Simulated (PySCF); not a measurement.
Gas-phase reaction: AlCH₃ + AlH(CH₃)₂ + C₃H₈ → 2 Al(CH₃)₃

Energies from PySCF, thermal terms from the rigid-rotor harmonic-oscillator model, ideal gas at 1 bar. † marks an energy on the PBE0/def2-TZVP geometry and frequencies; other levels use their own. MP2 freezes the core. 6-31G* has spherical d functions here. All species are closed-shell singlets. B3LYP is the form with VWN-RPA correlation. AlCH₃, AlH(CH₃)₂: computed as isolated molecules; such fragments, hydroxides, amides, oligomers or adducts are transient or little studied in the gas. MP2 isn't extrapolated to the basis-set limit.

```json
[
 {"level": "B3LYP/6-31G*", "ΔH°(298 K), kJ": "[?]"},
 {"level": "BLYP/def2-TZVP†", "ΔH°(298 K), kJ": "-177"},
 {"level": "M06-2X/def2-TZVP†", "ΔH°(298 K), kJ": "[?]"},
 {"level": "MP2/def2-TZVPP†", "ΔH°(298 K), kJ": "[?]"},
 {"level": "PBE/def2-TZVP†", "ΔH°(298 K), kJ": "-193"},
 {"level": "PBE0/def2-QZVP†", "ΔH°(298 K), kJ": "-200"},
 {"level": "PBE0/def2-TZVP", "ΔH°(298 K), kJ": "[?]"},
 {"level": "LDA/def2-TZVP†", "ΔH°(298 K), kJ": "-210"},
 {"level": "ωB97X-V/def2-TZVP†", "ΔH°(298 K), kJ": "-203"}
]
```

### Question
Some entries are withheld; supply them.

### Answer

- B3LYP/6-31G*, ΔH°(298 K), kJ: -158
- M06-2X/def2-TZVP†, ΔH°(298 K), kJ: -204
- MP2/def2-TZVPP†, ΔH°(298 K), kJ: -209
- PBE0/def2-TZVP, ΔH°(298 K), kJ: -196
